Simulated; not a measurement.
Planning a run of the program on BiOBr (P4/nmm). The input:

```yaml
crystal:
  lattice:
    - [3.916, 0.0, 0.0]
    - [0.0, 3.916, 0.0]
    - [0.0, 0.0, 8.077]
  atoms:
    - { symbol: Bi, position: [0.0, 0.5, 0.154] }
    - { symbol: Bi, position: [0.5, 0.0, 0.846] }
    - { symbol: Br, position: [0.0, 0.5, 0.653] }
    - { symbol: Br, position: [0.5, 0.0, 0.347] }
    - { symbol: O, position: [0.0, 0.0, 0.0] }
    - { symbol: O, position: [0.5, 0.5, 0.0] }
kpoints:
  mp_grid: { grid: [4, 4, 2] }
hamiltonian:
  xc: r2scan
scf:
  occupations: { method: fixed }
gw:
  n_empty_bands: 201
  ecut_chi: 150
  qp_bands: [v1, c1]
  qp_kpoints: []
  bse:
    transition_bands: [v13, c6]
    qp_source: scissors
    spin: singlet
    broadening: 0.15
    e_max: 13
    de: 0.1
    n_excitons: 12
    scissors: 0.914
```

The database entry behind the starting cell differs from later determinations by our own check (0.1 to 0.3 % short, probably kX units), so it need not match the best structure at ambient conditions.

```sh
dft run input.yaml --threads 3 --pin off --max-ram 92160MiB --backend cuda --events-out ev --progress --plain --runs-dir out --devices 1 --max-vram 13GiB  # rebuilt from the run's record
```

How long will it take on 1 × NVIDIA H100 80GB HBM3 (shared by 6 runs) with 3 threads of AMD EPYC 7R13 (Zen 3), shared host, and how much memory?

It took 25 s; on shared hardware allow 12 s to 49 s. Peak host memory was 1.7 GiB. The sizes that set the cost: 3133 plane waves a state, 12 irreducible k points, 229 bands summed, 509 plane waves in the screening, 2580 rows in the electron-hole matrix and 7 SCF cycles.

The kernel grows as the square of the matrix size, and full diagonalisation as its cube.

[Paths, hosts, dates, memory and timing lines, banners, echoed tables and standing remarks are left out of the program output.]

[Logs are printed without paths, hosts, clocks, repeated set-up lines and the standing remarks that a program may print on its own settings, such as how far it seeks lower states.]

[Runs of the session that timed out or met a known fault of the program may be left out.]

[Cells called generated may have been cut or substituted from an entry of the Crystallography Open Database or the Materials Project.]

[Hosts, paths, dates, database ids (printed as entryN), source tags and the programs' standing remarks are cut or masked in the printed files.]
